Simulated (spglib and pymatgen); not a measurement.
TiFeBiPbO6 in Imm2

```cif
data_Bi2Fe2O12Pb2Ti2
_chemical_formula_sum 'Ti2 Fe2 Bi2 Pb2 O12'
_space_group_name_H-M_alt 'Imm2'
_space_group_IT_number 44
_space_group_name_Hall 'I 2 -2'
_cell_length_a 5.41642
_cell_length_b 5.44248
_cell_length_c 9.36453
_cell_angle_alpha 90.000
_cell_angle_beta 90.000
_cell_angle_gamma 90.000
loop_
_space_group_symop_operation_xyz
  'x, y, z'
  '-x, -y, z'
  '-x, y, z'
  'x, -y, z'
  'x+1/2, y+1/2, z+1/2'
  '-x+1/2, -y+1/2, z+1/2'
  '-x+1/2, y+1/2, z+1/2'
  'x+1/2, -y+1/2, z+1/2'
loop_
_atom_site_label
_atom_site_type_symbol
_atom_site_symmetry_multiplicity
_atom_site_Wyckoff_symbol
_atom_site_fract_x
_atom_site_fract_y
_atom_site_fract_z
_atom_site_occupancy
Ti1 Ti 2 b 0.50000 0.00000 0.28067 1
Fe1 Fe 2 b 0.00000 0.50000 0.26665 1
Bi1 Bi 2 a 0.00000 0.00000 0.47398 1
Pb1 Pb 2 a 0.00000 0.00000 0.00861 1
O1 O 8 e 0.24558 0.24450 0.33452 1
O2 O 2 b 0.50000 0.00000 0.09300 1
O3 O 2 b 0.00000 0.50000 0.06941 1
```

Problem. How many optical modes are there at Γ, of which symmetry, and which show in IR and Raman spectra?

Solution. Point group mm2, 10 atoms in the primitive cell, 30 modes. Γ = 9A1 + 3A2 + 9B1 + 9B2. Acoustic: A1 + B1 + B2. IR active: 8A1 + 8B1 + 8B2. Raman active: 8A1 + 3A2 + 8B1 + 8B2. Silent: none. (Labels as in phonopy's character tables, standard setting.)

Coordinates from mp-1216981 of the Materials Project (computed, not measured). By spglib and pymatgen, symprec 0.01 Å.
